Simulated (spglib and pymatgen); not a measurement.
# Ho₃(GaNi₃)₂: one structure

Ho$_{3}$(GaNi$_{3}$)$_{2}$: cubic, a = 8.8598 Å, b = 8.8598 Å, c = 8.8598 Å, α = 90.00°, β = 90.00°, γ = 90.00°.

### Question
Give the spacings of the planes (-2 3 3) and (1 3 -1) and the angle between them.

### Answer
d(-2 3 3) = 1.889 Å, d(1 3 -1) = 2.671 Å, angle between normals 75.1°; both lie in the zone [-12 1 -9].

### Question
Give the spacings of the planes (3 3 -2) and (312) and the angle between them.

### Answer
d(3 3 -2) = 1.889 Å, d(312) = 2.368 Å, angle between normals 62.9°; both lie in the zone [4 -6 -3].

### Question
Give the spacings of the planes (-1 1 0) and (-1 1 2) and the angle between them.

### Answer
d(-1 1 0) = 6.265 Å, d(-1 1 2) = 3.617 Å, angle between normals 54.7°; both lie in the zone [110].

The structure is the DFT-relaxed one (GGA, GGA+U or r2SCAN) of Materials Project entry mp-1191722. (spglib and pymatgen; tolerance 0.01 Å.)
